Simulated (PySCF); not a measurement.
PySCF input (BP86/def2-SVP):

```python
from pyscf import gto, dft

mol = gto.M(
    atom='''
    N    -0.00000000   -0.00000000   -1.84027993
    C    -0.00000000   -0.00000000   -0.68801003
    C     0.00000000    0.00000000    0.68801003
    N     0.00000000    0.00000000    1.84027993
    ''',
    basis='def2-svp',
    charge=0,
    spin=0,
    verbose=4,
)

mf = dft.RKS(mol, xc='bp86')
mf.grids.level = 3
mf.conv_tol = 1e-9
mf.max_cycle = 100
mf.max_memory = 1500
mf.kernel()
if not mf.converged:
    mf = mf.newton()
    mf.kernel(mf.make_rdm1())
mf.dip_moment()
```

Output:

```
PySCF version 2.14.0

[INPUT] verbose = 4
[INPUT] num. atoms = 4
[INPUT] num. electrons = 26
[INPUT] charge = 0
[INPUT] spin (= nelec alpha-beta = 2S) = 0
[INPUT] symmetry False subgroup None
[INPUT] Mole.unit = angstrom
[INPUT] Symbol           X                Y                Z      unit          X                Y                Z       unit  Magmom
[INPUT]  1 N      0.000000000000   0.000000000000  -1.840279930000 AA    0.000000000000   0.000000000000  -3.477625060234 Bohr   0.0
[INPUT]  2 C      0.000000000000   0.000000000000  -0.688010030000 AA    0.000000000000   0.000000000000  -1.300150527654 Bohr   0.0
[INPUT]  3 C      0.000000000000   0.000000000000   0.688010030000 AA    0.000000000000   0.000000000000   1.300150527654 Bohr   0.0
[INPUT]  4 N      0.000000000000   0.000000000000   1.840279930000 AA    0.000000000000   0.000000000000   3.477625060234 Bohr   0.0

nuclear repulsion = 77.0477921922687
number of shells = 24
number of NR pGTOs = 96
number of NR cGTOs = 56
basis = def2-svp
ecp = {}

******** <class 'pyscf.dft.rks.RKS'> ********
method = RKS
initial guess = minao
damping factor = 0
level_shift factor = 0
DIIS = <class 'pyscf.scf.diis.CDIIS'>
diis_start_cycle = 1
diis_space = 8
diis_damp = 0
SCF conv_tol = 1e-09
SCF conv_tol_grad = None
SCF max_cycles = 100
direct_scf = True
direct_scf_tol = 1e-13
XC library pyscf.dft.libxc version 7.1.2
    S. Lehtola, C. Steigemann, M. J. T. Oliveira, and M. A. L. Marques,  SoftwareX 7, 1–5 (2018)
XC functionals = bp86
    A. D. Becke,  Phys. Rev. A 38, 3098 (1988)
    J. P. Perdew,  Phys. Rev. B 33, 8822 (1986)
    J. P. Perdew,  Phys. Rev. B 34, 7406–7406 (1986)
radial grids:
    Treutler-Ahlrichs [JCP 102, 346 (1995); DOI:10.1063/1.469408] (M4) radial grids

becke partition: Becke, JCP 88, 2547 (1988); DOI:10.1063/1.454033
pruning grids: <function nwchem_prune>
grids dens level: 3
symmetrized grids: False
atomic radii adjust function: <function treutler_atomic_radii_adjust>
small_rho_cutoff = 0
Set gradient conv threshold to 3.16228e-05
Initial guess from minao.
tot grids = 56040
init E= -186.023101402397
  HOMO = -0.360701908178488  LUMO = -0.130938881578884  gap/eV = 6.25217
cycle= 1 E= -185.467237657731  delta_E= 0.556  |g|= 0.449  |ddm|= 3.17
  HOMO = -0.297838458531861  LUMO = -0.100215432578634  gap/eV = 5.37760
cycle= 2 E= -185.047725857342  delta_E= 0.42  |g|= 1.43  |ddm|=  2.1
  HOMO = -0.332389740842603  LUMO = -0.11894557237235  gap/eV = 5.80811
cycle= 3 E= -185.51478435598  delta_E= -0.467  |g|= 0.0527  |ddm|= 1.28
  HOMO = -0.345560825703952  LUMO = -0.129928326707674  gap/eV = 5.86766
cycle= 4 E= -185.515419153288  delta_E= -0.000635  |g|= 0.0183  |ddm|= 0.187
  HOMO = -0.342519161846562  LUMO = -0.127014084624191  gap/eV = 5.86419
cycle= 5 E= -185.515511769357  delta_E= -9.26e-05  |g|= 0.00127  |ddm|= 0.0323
  HOMO = -0.342604282364404  LUMO = -0.127156895372022  gap/eV = 5.86262
cycle= 6 E= -185.515512198428  delta_E= -4.29e-07  |g|= 0.000146  |ddm|= 0.00143
  HOMO = -0.342591654721925  LUMO = -0.12713937033438  gap/eV = 5.86276
cycle= 7 E= -185.515512203248  delta_E= -4.82e-09  |g|= 7.56e-06  |ddm|= 0.000464
  HOMO = -0.342592501079144  LUMO = -0.127140188603821  gap/eV = 5.86276
cycle= 8 E= -185.515512203259  delta_E= -1.17e-11  |g|= 1.14e-06  |ddm|= 6.37e-06
  HOMO = -0.342592456868126  LUMO = -0.127140113612353  gap/eV = 5.86276
Extra cycle  E= -185.515512203256  delta_E= 3.64e-12  |g|= 4.17e-06  |ddm|= 4.56e-06
converged SCF energy = -185.515512203256
Dipole moment(X, Y, Z, Debye):  0.00000,  0.00000, -0.00000
```
